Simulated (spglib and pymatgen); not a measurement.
## Tb$_{2}$CI in P6₃/mmc

Space group P6₃/mmc (No. 194); a = 3.780 Å, b = 3.780 Å, c = 14.748 Å, α = 90.00°, β = 90.00°, γ = 120.00°

| atom | site | symmetry | x | y | z |
|---|---|---|---|---|---|
| Tb | 4f | 3m. | 0.6667 | 0.3333 | 0.0856 |
| C | 2a | -3m. | 0.0000 | 0.0000 | 0.0000 |
| I | 2c | -6m2 | 0.3333 | 0.6667 | 0.2500 |

Q: Describe the stacking of atomic layers parallel to (110) and the surface mesh of an ideal cut.

A: Surface mesh 6.547 Å × 14.748 Å, angle 90.0°, area 96.55 Å². The stacking repeats (up to a lateral shift) every 1.890 Å. Layers (atoms within 0.1 Å grouped), per mesh:

```tsv
layer	height (Å)	atoms	gap to next (Å)
1	0.00	Tb4 I2 C2	1.89
```

Coordinates from mp-1207197 of the Materials Project (computed, not measured). (spglib and pymatgen; tolerance 0.01 Å.)
